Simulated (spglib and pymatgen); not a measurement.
Space group P4/mmm (No. 123); a = 4.7332 Å, b = 4.7332 Å, c = 12.1976 Å, α = 90.00°, β = 90.00°, γ = 90.00°

```csv
atom,site,symmetry,x,y,z
Ce,2g,4mm,0.0000,0.0000,0.3090
In,4i,2mm.,0.0000,0.5000,0.1226
In,2h,4mm,0.5000,0.5000,0.3054
In,2e,mmm.,0.0000,0.5000,0.5000
Pd,1a,4/mmm,0.0000,0.0000,0.0000
```

Q: Expand the sites to the full conventional cell.

A: 11 atoms, in fractional coordinates:

```csv
atom,x,y,z
Ce,0.0000,0.0000,0.3090
Ce,0.0000,0.0000,0.6910
In,0.0000,0.5000,0.1226
In,0.0000,0.5000,0.8774
In,0.5000,0.0000,0.1226
In,0.5000,0.0000,0.8774
In,0.5000,0.5000,0.3054
In,0.5000,0.5000,0.6946
In,0.0000,0.5000,0.5000
In,0.5000,0.0000,0.5000
Pd,0.0000,0.0000,0.0000
```

The structure is the DFT-relaxed one (GGA, GGA+U or r2SCAN) of Materials Project entry mp-1102172. Analysis: spglib and pymatgen, 0.01 Å.
